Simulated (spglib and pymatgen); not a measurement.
Space group P-3m1 (No. 164); a = b = 4.233 Å, c = 16.278 Å, α = β = 90.00°, γ = 120.00°

```tsv
atom	site	symmetry	x	y	z
Li	2d	3m.	0.3333	0.6667	0.2089
Li	2d	3m.	0.6667	0.3333	0.4592
Li	2d	3m.	0.6667	0.3333	0.2922
Li	2d	3m.	0.3333	0.6667	0.0424
Zn	2c	3m.	0.0000	0.0000	0.1272
Zn	2c	3m.	0.0000	0.0000	0.3775
Si	2d	3m.	0.6667	0.3333	0.1253
Si	2d	3m.	0.3333	0.6667	0.3754
```

Q: List all atoms of the conventional cell.

A: 16 atoms, in fractional coordinates:

| atom | x | y | z |
|---|---|---|---|
| Li | 0.3333 | 0.6667 | 0.2089 |
| Li | 0.6667 | 0.3333 | 0.7911 |
| Li | 0.3333 | 0.6667 | 0.5408 |
| Li | 0.6667 | 0.3333 | 0.4592 |
| Li | 0.3333 | 0.6667 | 0.7078 |
| Li | 0.6667 | 0.3333 | 0.2922 |
| Li | 0.3333 | 0.6667 | 0.0424 |
| Li | 0.6667 | 0.3333 | 0.9576 |
| Zn | 0.0000 | 0.0000 | 0.1272 |
| Zn | 0.0000 | 0.0000 | 0.8728 |
| Zn | 0.0000 | 0.0000 | 0.3775 |
| Zn | 0.0000 | 0.0000 | 0.6225 |
| Si | 0.3333 | 0.6667 | 0.8747 |
| Si | 0.6667 | 0.3333 | 0.1253 |
| Si | 0.3333 | 0.6667 | 0.3754 |
| Si | 0.6667 | 0.3333 | 0.6246 |

The structure is the DFT-relaxed one (GGA, GGA+U or r2SCAN) of Materials Project entry mp-571566. Worked out with spglib and pymatgen to 0.01 Å.
